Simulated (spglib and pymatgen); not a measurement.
Total pair distribution g(r) of the ideal crystal, all pairs weighted alike, broadened by a Gaussian of σ = 0.08 Å:

(r (Å), g(r)): (1.5, 0.00); (1.6, 0.03); (1.7, 0.49); (1.8, 2.09); (1.9, 2.80); (2.0, 2.01); (2.1, 0.52); (2.2, 0.03); (2.3, 0.00); (2.4, 0.08); (2.5, 0.92); (2.6, 2.22); (2.7, 1.97); (2.8, 2.00); (2.9, 1.27); (3.0, 0.84); (3.1, 0.26); (3.2, 0.12); (3.3, 0.51); (3.4, 0.56); (3.5, 0.45); (3.6, 1.46); (3.7, 1.79); (3.8, 1.23); (3.9, 0.94); (4.0, 0.61); (4.1, 0.85); (4.2, 0.66); (4.3, 0.68); (4.4, 1.31); (4.5, 1.49); (4.6, 0.83); (4.7, 0.81); (4.8, 1.22); (4.9, 0.94); (5.0, 1.49); (5.1, 1.35); (5.2, 1.30); (5.3, 1.81); (5.4, 1.62); (5.5, 1.26); (5.6, 0.64); (5.7, 0.47); (5.8, 0.64); (5.9, 0.65); (6.0, 0.47)

Q: To which candidate does the pair distribution belong?
A) RbMgF3, Pm-3m (No. 221), a = b = c = 4.0569 Å, α = β = γ = 90.00°
B) MgCoF6, R-3, hexagonal axes (No. 148), a = b = 5.0184 Å, c = 13.2941 Å, α = β = 90.00°, γ = 120.00°
C) TbMgCo4, F-43m (No. 216), a = b = c = 7.0089 Å, α = β = γ = 90.00°
D) Rb2MgF4, I4/mmm (No. 139), a = b = 4.0447 Å, c = 13.7717 Å, α = β = γ = 90.00°

A: B, MgCoF6, R-3, hexagonal axes (No. 148), a = b = 5.0184 Å, c = 13.2941 Å, α = β = 90.00°, γ = 120.00°

Other candidates: RbMgF3, DFT-relaxed, Materials Project mp-8402; Rb2MgF4, DFT-relaxed, Materials Project mp-8861; TbMgCo4, DFT-relaxed, Materials Project mp-1070837.

Structure: Materials Project mp-1443950, relaxed with DFT. By spglib and pymatgen, symprec 0.01 Å.
